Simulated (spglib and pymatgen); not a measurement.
# CaHClO: one structure

CaHClO: hexagonal, a = 3.8698 Å, b = 3.8698 Å, c = 9.8098 Å, α = 90.00°, β = 90.00°, γ = 120.00°.

Compute d for (-1 -1 3) and (2 1 -1) and their interplanar angle.

d(-1 -1 3) = 1.665 Å, d(2 1 -1) = 1.256 Å, angle between normals 154.6°; both lie in the zone [-2 5 1].

Give the spacings of the planes (1 3 -1) and (-2 3 3) and the angle between them.

d(1 3 -1) = 0.925 Å, d(-2 3 3) = 1.181 Å, angle between normals 59.9°; both lie in the zone [12 -1 9].

Compute d for (111) and (-2 1 3) and their interplanar angle.

d(111) = 1.898 Å, d(-2 1 3) = 1.665 Å, angle between normals 108.9°; both lie in the zone [2 -5 3].

Structure: Materials Project mp-642725, relaxed with DFT. Analysis: spglib and pymatgen, 0.01 Å.
